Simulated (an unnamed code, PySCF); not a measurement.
C2H4F, SMILES [CH2]CF, multiplicity 2. Atoms are numbered in the order given.

```xyz
7

C      1.2254     0.1487     0.1585
C     -0.2284     0.3664     0.2961
F     -0.9292    -0.3529    -0.6889
H      1.6021    -0.8473    -0.0372
H      1.9268     0.9553     0.3275
H     -0.4971     1.4207     0.1860
H     -0.6143     0.0067     1.2606
```
Charge 0, spin multiplicity 2.

Coordinates come from a TPSSh-D3(BJ)/def2-TZVP optimisation. The isomer is the one that the SMILES or the coordinates give; other isomers of the formula were not compared.

Two levels are set side by side: PBE-D3(BJ)/def2-TZVP (unnamed code) and TPSSh-D3(BJ)/def2-TZVP (PySCF). Each level has its own optimised geometry; the coordinates shown are those of the second. Frequencies come from the Hessian of PySCF at each geometry. Differences are taken from unrounded values.

```tsv
quantity	TPSSh-D3(BJ)
mean bond length (Å)	1.207
bond C1–C2 (Å)	1.476
bond C2–F3 (Å)	1.407
bond C1–H4 (Å)	1.083
bond C1–H5 (Å)	1.082
bond C2–H6 (Å)	1.094
bond C2–H7 (Å)	1.099
highest harmonic wavenumber (cm⁻¹)	3257
mean harmonic wavenumber (cm⁻¹)	1535
zero-point energy (kcal/mol)	32.91
```

### Question
What does PBE-D3(BJ) give, and how far is it from TPSSh-D3(BJ)? (Estimate from the structure and the level; the computed values follow.)

### Answer

```
quantity                            PBE-D3(BJ)  PBE-D3(BJ) minus TPSSh-D3(BJ)
----------------------------------  ----------  -----------------------------
mean bond length (Å)                     1.212                          0.006
bond C1–C2 (Å)                           1.472                         -0.004
bond C2–F3 (Å)                           1.410                          0.004
bond C1–H4 (Å)                           1.089                          0.007
bond C1–H5 (Å)                           1.089                          0.007
bond C2–H6 (Å)                           1.104                          0.010
bond C2–H7 (Å)                           1.110                          0.011
highest harmonic wavenumber (cm⁻¹)        3202                            -55
mean harmonic wavenumber (cm⁻¹)           1495                            -40
zero-point energy (kcal/mol)             32.05                          -0.86
```

GGA bonds tend to be longer and softer than those of functionals with exact exchange. Differences between two approximate levels are no errors against the true value.
